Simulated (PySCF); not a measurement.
Gas-phase reaction: Sb4 + 6 I2 ⇌ 4 SbI3

Energies from PySCF (xtb for GFN2), thermal terms from the rigid-rotor harmonic-oscillator model, ideal gas at 1 bar. † marks an energy on the PBE0/def2-TZVP geometry and frequencies; other levels use their own. All species are closed-shell singlets. I, Sb: scalar-relativistic def2 core potential, no spin-orbit coupling.

GFN2-xTB gives ΔH°(298 K) = -1111 kJ.

Q: What do PBE0/def2-TZVP, PBE0/def2-QZVP†, ωB97X-V/def2-TZVP† give?

A: PBE0/def2-TZVP: -716 kJ; PBE0/def2-QZVP†: -711 kJ; ωB97X-V/def2-TZVP†: -737 kJ. For scale, ΔH°(298 K) is -1111 kJ at this level, -728 kJ at ωB97M-V/def2-TZVP†, and runs from -1111 to -674 kJ over the 18 levels computed († marks an energy on the PBE0/def2-TZVP geometry).
